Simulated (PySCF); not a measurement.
Gas-phase reaction: 2 CCl3 + CH3 → 3 CHCl2

Computed with PySCF and rigid-rotor harmonic-oscillator thermochemistry at 1 bar. † marks an energy on the PBE0/def2-TZVP geometry and frequencies; other levels use their own. MP2 and CCSD(T) freeze the core. 6-31G* has spherical d functions here. Open shells (unrestricted): CCl3 (multiplicity 2), CH3 (multiplicity 2), CHCl2 (multiplicity 2). B3LYP is the form with VWN-RPA correlation. CHCl2: computed as isolated molecules; such fragments, hydroxides, amides, oligomers or adducts are transient or little studied in the gas. MP2 isn't extrapolated to the basis-set limit. CCSD(T) isn't extrapolated to the basis-set limit.

```json
[
 {"level": "B3LYP/6-31G*", "ΔH°(298 K), kJ": "-39"},
 {"level": "CCSD(T)/def2-SVP†", "ΔH°(298 K), kJ": "___"},
 {"level": "HF/6-31G*", "ΔH°(298 K), kJ": "___"},
 {"level": "MP2/def2-SVP†", "ΔH°(298 K), kJ": "-8"},
 {"level": "PBE0/def2-SVP†", "ΔH°(298 K), kJ": "___"},
 {"level": "PBE0/def2-TZVP", "ΔH°(298 K), kJ": "___"},
 {"level": "r2SCAN/def2-TZVP†", "ΔH°(298 K), kJ": "-24"},
 {"level": "ωB97M-V/def2-TZVP†", "ΔH°(298 K), kJ": "-27"},
 {"level": "ωB97X-V/def2-TZVP†", "ΔH°(298 K), kJ": "-30"}
]
```

Q: Complete the blanks.

A: 
- CCSD(T)/def2-SVP†, ΔH°(298 K), kJ: -17
- HF/6-31G*, ΔH°(298 K), kJ: -41
- PBE0/def2-SVP†, ΔH°(298 K), kJ: -30
- PBE0/def2-TZVP, ΔH°(298 K), kJ: -32
